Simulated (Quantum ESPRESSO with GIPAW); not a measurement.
# C3H9ClN: reducing one 1H shielding tensor by hand

A GIPAW calculation (PBEsol, plane-wave PAW, Quantum ESPRESSO with GIPAW in a patched development version; no macroscopic shape term) gives this shielding tensor, in ppm and Cartesian axes, for one H site of C3H9ClN (atom 13; bound to C; site symmetry 1):

```
     19.529        3.998        3.952
      4.143       14.423        1.849
      4.724        1.463       20.589
```

The cell is the P-1 form of a database entry, atoms relaxed, static and at 0 K.

To turn shieldings into shifts, lines fitted to measured solids are used. 1H: δ = (29.71 − σ) / 1.204, zero at TMS, fitted to 11 measured values, from Ca(BH4)2, Ca(OH)2, CsH2PO4, LiBH4, LiH, MgH2, NaH, NaOH and NH4H2PO4, with a scatter of 0.61 ppm r.m.s., with σ taken with the shape term of a sphere (7.0 ppm here). Kinds of site that fitted badly were split off after the misses were seen, so the scatter is that of the points kept.

**Task.** Find the isotropic shielding, the principal values, span and skew, and the reduced anisotropy and asymmetry, and turn them into shifts.

1. The isotropic value is a third of the trace: (19.529 + 14.423 + 20.589) / 3 = 18.18 ppm.

2. Line positions depend to first order on the symmetric part alone, (σ + σᵀ)/2. The antisymmetric part, at most 0.39 ppm here, drops out. Less the isotropic value, the symmetric part is

```
      1.349        4.070        4.338
      4.070       -3.757        1.656
      4.338        1.656        2.409
```

3. For this traceless matrix D, let p = tr(D²)/6 = 16.33 and q = det(D)/2 = 36.69. With φ = arccos(q / p^(3/2)) / 3 = 18.74°, the eigenvalues are 2√p cos(φ + 120°·m): 7.65, -1.58 and -6.08. So σ11 = 12.10, σ22 = 16.60 and σ33 = 25.83 ppm.

4. Span Ω = σ33 − σ11 = 13.73 ppm. Skew κ = 3(σ_iso − σ22)/Ω = 0.34.

5. In the Haeberlen order, zz is the value farthest from σ_iso (25.83), yy the nearest (16.60). The reduced anisotropy is σ_zz − σ_iso = 7.65 ppm and η = (σ_yy − σ_xx)/(σ_zz − σ_iso) = 0.59.

6. On the shift scale δ = (29.71 − σ − 7.00) / 1.204: δ_iso = 3.76 ppm, δ11 = 8.81, δ22 = 5.07, δ33 = -2.60 ppm. From the shielding alone, a static powder pattern of a rigid site has its edges at δ11 and δ33 and its peak at δ22; dipolar couplings among these abundant spins would blur it. The line's scatter, 0.61 ppm, is the least error to expect on δ_iso. The slope was fitted to isotropic values, so its use on principal values is an assumption. The sphere's term is a rough estimate taken as isotropic; its anisotropy can move the principal values by a few ppm, most in hexagonal and trigonal cells, where this build's susceptibility is unreliable.

Wall times in the study that this comes from, which may hold more runs than are used here (PBEsol, H9C3NCl, 28 atoms, k-mesh 3×3×2), all on 4 MPI ranks of Arm Neoverse V1, shared host:

| program | run | cutoff | runs | wall time |
| --- | --- | --- | --- | --- |
| Quantum ESPRESSO's pw.x | SCF | 55 Ry | 2 | 57 to 72 s each |
| Quantum ESPRESSO's pw.x | relaxation of atoms | 50 Ry | 1 | 11 min |
| Quantum ESPRESSO's gipaw.x | NMR shieldings | 55 Ry | 1 | 10 min |

Each time is that of one step. Some steps read the files of earlier runs, which need not all be listed here.

[Banner, clock, file and message-heading lines were taken out of the pw.x and gipaw.x logs.]

[Logs are printed without paths, hosts, clocks, repeated set-up lines and the standing remarks that a program may print on its own settings, such as how far it seeks lower states.]

[Hosts, paths, dates, database ids (printed as entryN), source tags and the programs' standing remarks are cut or masked in the printed files.]

[This study's Quantum ESPRESSO runs used a patched development version (8.0dev).]
